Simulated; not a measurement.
Checking a run of the program on a (101) slab of Zr (cut from a parent of space group no. 194; 6 atoms in the cell). The aim is a self-consistent single point with DFT, LDA (PW92), plane waves, PAW files made with PBE.

Cell that was meant: a = 3.2392 Å, b = 6.1028 Å, c = 22.9867 Å, α = 90.00°, β = 90.00°, γ = 74.61°.

Part of the input:

Input for the program:
```yaml
hamiltonian:
  xc: lda
  pseudopotentials: { paw: { folder: ./paw }, kind: paw }
efield:
  axis: 1
  dipole_correction: true
scf:
  occupations: { method: cold, width: 0.2 }
output:
  forces: true
  eigenvalues: true
```

Output, abridged:

```
WARN basis.ecutwfc = 420 eV, the default
WARN dft: RAYON_NUM_THREADS=1 ignored (pool sized by the plan → 1); use --threads N
   [... lines left out ...]
Space group: P1 (ITA 1), of the structure as read, at distance tolerance 7.6e-5 Å
k-points: 23 of 45 (time reversal used)
PAW frozen core: Zr, regenerated for the run's functional, and the local potential with it
Initial density: superposition of atomic densities (neutral atoms: chi_scale 0, normalization atom)
Initial wavefunctions: pseudopotential atomic-orbital guess
Eigensolver: davidson
Functional: x = slater, c = lda
SCF iter   1: F=—  HF=-24464.627687 eV  |F-HF|=—  |Δ(HF+E_count)|=         —  Δρ=3.47e-2  dr2=8.21e1  ethr=3.10e-3  p=-0.986 e·Å  D=-4.07e-1 V/Å  ΔV_dip=1.27 eV  dr2_dipole=2.41e-1  V_vac-E_F(+/−)=2.47/1.34 eV  ⟨swp⟩=9.2  Hψ=5045  notcnv=0
all-band conjugate gradients solve this SCF's bands
efield: sawtooth ramp at fractional position 0.4348 (placed from the atoms, in the widest stretch of the axis that holds none …
   [... lines left out ...]
WARN: efield: at this solve's end the planar-averaged density reaches 1.94e-1 e/Å³ inside the ramp window [0.1146, 0.8550] (bound 1e-5 e/Å³) …
SCF 1 converged in 11 iterations: F = -24458.191180 eV  dr2 = 6.93e-8
the forces of this run sum to 1.546e1 eV/Å along one axis, over √6 times 1.000e-2 eV/Å (the walk's relax.f_tol, or that key's default on a run that moves no …
Stability not checked (fill_not_monotonic)
Free energy (F): -24458.191180 eV
Internal energy: -24458.190832 eV  (E = F + TS)
E sigma→0 (E₀):  -24458.191064 eV
Entropy (-TS):   -0.000348 eV (-0.058 meV/atom)
Fermi energy:    2.108649 eV
   [... lines left out ...]
Levels:          The Fermi level and band energies are counted from a zero that moves with the ramp; work functions are not
   [... lines left out ...]
--- Forces (eV/Å), atoms counted from 1 ---
  atom   1  Zr     2.72149553    -0.67435406     1.81343933
  atom   2  Zr     1.02485589    -0.75120607    -0.19590114
  atom   3  Zr     3.86042448    -0.80457443    -0.45138104
  atom   4  Zr     4.12240333    -1.62872655     0.16326528
  atom   5  Zr     1.24840778     0.28850397     0.24585600
  atom   6  Zr     2.48199586    -0.68501744    -1.57510123
```

Task: Is anything amiss in this input, and did it matter?

Result: The run is not sound. The fault is a dipole correction along a periodic direction. The correction puts a jump of the potential into the vacuum, so its axis must be the surface normal. To fix it, set the axis across the vacuum. The run converged in 11 iterations without an error; against the sound input the free energy goes up by 21.0 meV/atom and the largest force goes from 1.789 to 4.435 eV/Å.

The sound input it was made from differs as follows (other fixes are possible):
```diff
-efield:
-  axis: 1
-  dipole_correction: true
+  stress: true
```

With that input, the run converged in 12 iterations: free energy E − TS (on the zero of these files) -24458.3170 eV; Fermi level (on the code's own zero) 2.11 eV; pressure averaged over the cell with its vacuum -4.15 GPa; largest force (vector length) 1.789 eV/Å (DFT, LDA (PW92), plane waves, PAW files made with PBE).

On the sound input: the starting cell comes from a database of computed structures (which also holds hypothetical and non-ambient phases and stackings), without a prior relaxation at this level. The slab is cut from that crystal, and its faces are unrelaxed. Its atoms were displaced at random. Forces in this geometry exceed 1 eV/Å.
